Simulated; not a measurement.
A set of cells, compared by their band gap.

Cell A: a slab of SiC (3C, zinc blende, F-43m) cut along (111), 28 atoms, hexagonal cell of 5.36 Å (24.9 Å²), symmetry P31m within 0.02 Å, 11.4 Å thick under 16 Å of vacuum, in-plane vectors held at the crystal's; planes from bottom to top: H3 | C3 | Si3 | C3 | Si3 | C3 | Si3 | C3 | Si3 | Sn, its two faces unlike (dipole correction applied); added, foreign or displaced atoms, above the top plane and below the bottom plane: three times H bound to 1 C at 1.11 Å; Sn bound to 3 Si at 2.73 Å; spin state with PBE: net moment 1.0 μB a cell, k-point mesh 7×7×1.
```yaml
crystal:
  lattice:
    - [5.36377, 0.00000, 0.00000]
    - [-2.68189, 4.64517, 0.00000]
    - [0.00000, 0.00000, 27.30122]
  atoms:
    - { symbol: Si, position: [0.00902, 0.00000, 0.63486] }
    - { symbol: C, position: [0.33333, 0.00000, 0.60693] }
    - { symbol: Si, position: [0.33333, 0.00000, 0.53943] }
    - { symbol: C, position: [0.66903, 0.00000, 0.51853] }
    - { symbol: Si, position: [0.66817, 0.00000, 0.44904] }
    - { symbol: C, position: [0.00078, 0.00000, 0.42584] }
    - { symbol: Si, position: [0.00033, 0.00000, 0.35641] }
    - { symbol: C, position: [0.33333, 0.00000, 0.33443] }
    - { symbol: H, position: [0.33333, 0.00000, 0.29392] }
    - { symbol: Si, position: [0.33333, 0.67568, 0.63486] }
    - { symbol: C, position: [0.66667, 0.66667, 0.61348] }
    - { symbol: Si, position: [0.66667, 0.66667, 0.54268] }
    - { symbol: C, position: [0.99764, 0.66430, 0.51853] }
    - { symbol: Si, position: [0.99850, 0.66517, 0.44904] }
    - { symbol: C, position: [0.33333, 0.66745, 0.42584] }
    - { symbol: Si, position: [0.33333, 0.66699, 0.35641] }
    - { symbol: C, position: [0.66667, 0.66667, 0.33465] }
    - { symbol: H, position: [0.66667, 0.66667, 0.29413] }
    - { symbol: Si, position: [0.65765, 0.32432, 0.63486] }
    - { symbol: C, position: [0.00000, 0.33333, 0.61348] }
    - { symbol: Si, position: [0.00000, 0.33333, 0.54268] }
    - { symbol: C, position: [0.33333, 0.33570, 0.51853] }
    - { symbol: Si, position: [0.33333, 0.33483, 0.44904] }
    - { symbol: C, position: [0.66588, 0.33255, 0.42584] }
    - { symbol: Si, position: [0.66634, 0.33301, 0.35641] }
    - { symbol: C, position: [0.00000, 0.33333, 0.33465] }
    - { symbol: H, position: [0.00000, 0.33333, 0.29413] }
    - { symbol: Sn, position: [0.33333, 0.00000, 0.71178] }
```

Cell B: a slab of SiC (3C, zinc blende, F-43m) cut along (111), 56 atoms, oblique cell of 10.73 × 5.36 Å (49.8 Å²), symmetry P31m within 0.02 Å, 11.4 Å thick under 16 Å of vacuum, in-plane vectors held at the crystal's; planes from bottom to top: H6 | C6 | Si6 | C6 | Si6 | C6 | Si6 | C6 | Si6 | Sn2, its two faces unlike (dipole correction applied); added, foreign or displaced atoms, above the top plane and below the bottom plane: six times H bound to 1 C at 1.11 Å; two times Sn bound to 3 Si at 2.73 Å; spin state with PBE: moments up on 1 and down on 1 atoms, net moment 0.0 μB a cell, k-point mesh 3×5×1.
```xyz
56
Lattice="10.7275 0.0000 0.0000 -2.6819 4.6452 0.0000 0.0000 0.0000 27.3012" Properties=species:S:1:pos:R:3 pbc="T T T"
Si     0.0497    -0.0010    17.3308
C      1.7885    -0.0015    16.5667
Si     1.7878     0.0000    14.7255
C      3.5886    -0.0001    14.1568
Si     3.5836     0.0004    12.2597
C      0.0041     0.0004    11.6264
Si     0.0016     0.0006     9.7309
C      1.7878     0.0006     9.1304
H      1.7876     0.0009     8.0245
Si    -0.0240     3.1380    17.3321
C      1.7888     3.0959    16.7499
Si     1.7880     3.0969    14.8164
C     -1.7944     3.0856    14.1568
Si    -1.7921     3.0903    12.2597
C     -0.0023     3.1008    11.6261
Si    -0.0011     3.0990     9.7307
C      1.7878     3.0973     9.1366
H      1.7879     3.0975     8.0305
Si     2.6576     1.5046    17.3307
C     -0.8939     1.5471    16.7498
Si    -0.8942     1.5483    14.8164
C      0.8874     1.5595    14.1570
Si     0.8897     1.5559    12.2598
C      2.6796     1.5451    11.6264
Si     2.6808     1.5474     9.7309
C     -0.8941     1.5489     9.1366
H     -0.8942     1.5490     8.0305
Sn     1.7882    -0.0007    19.4316
Si     5.4135    -0.0010    17.3308
C      7.1523    -0.0015    16.5667
Si     7.1516     0.0000    14.7255
C      8.9524    -0.0001    14.1568
Si     8.9474     0.0004    12.2597
C      5.3678     0.0004    11.6264
Si     5.3654     0.0006     9.7309
C      7.1515     0.0006     9.1304
H      7.1514     0.0009     8.0245
Si     5.3398     3.1380    17.3321
C      7.1525     3.0959    16.7499
Si     7.1518     3.0969    14.8164
C      3.5694     3.0856    14.1568
Si     3.5717     3.0903    12.2597
C      5.3615     3.1008    11.6261
Si     5.3627     3.0990     9.7307
C      7.1516     3.0973     9.1366
H      7.1517     3.0975     8.0305
Si     8.0214     1.5046    17.3307
C      4.4699     1.5471    16.7498
Si     4.4696     1.5483    14.8164
C      6.2512     1.5595    14.1570
Si     6.2535     1.5559    12.2598
C      8.0433     1.5451    11.6264
Si     8.0445     1.5474     9.7309
C      4.4696     1.5489     9.1366
H      4.4696     1.5490     8.0305
Sn     7.1520    -0.0007    19.4316
```
Directions of the spins with PBE, in the order of the atoms (0 for none): 0 0 0 0 0 0 0 0 0 0 0 0 0 0 0 0 0 0 0 0 0 0 0 0 0 0 0 + 0 0 0 0 0 0 0 0 0 0 0 0 0 0 0 0 0 0 0 0 0 0 0 0 0 0 0 -.

Computed with an electronic-structure code (plane waves, PAW), its PAW set soft_1, cutoff 420 eV, 500 eV for r2SCAN. The structures are at rest with PBE, within the held lattices; other levels are single points on them. Neutral cells; Fermi-Dirac smearing of at most 0.05 eV in the solids, energies taken to zero width. The lattices are those relaxed with PBE, so at other levels the solids can be strained, which adds to the spread. Larger cells are relaxed from a start prepared with the learned potential CHGNet, on a coarser mesh till forces fall under 0.03 eV/Å, which some starts already meet. No structure search was made; lower ones may exist. The runs are scalar-relativistic, without spin-orbit coupling. No search over spin orders was made beyond those shown. No correction for cell size. A dispersion term ran beside these levels; it doesn't touch the electrons. Gaps are highest filled to lowest empty Kohn-Sham level on the run's k-point mesh, states of defects and surfaces included; edges off the mesh make the true gap smaller, and under 0.08 eV counts as none; a gap is called direct where the least direct separation is within 0.02 eV of it.

Task: Give the band gap (eV) at the level PBE, cell by cell.

Result: 
```
system   PBE
------  ----
A       0.23
B       0.33
```

With PBE the value of B exceeds that of A by 0.1 eV.

Task: Does the picture change with the functional?

Result: 
```tsv
system	r2SCAN
A	0.60
B	0.71
```

With r2SCAN the value of B exceeds that of A by 0.11 eV.

The program is a code for electronic structure.
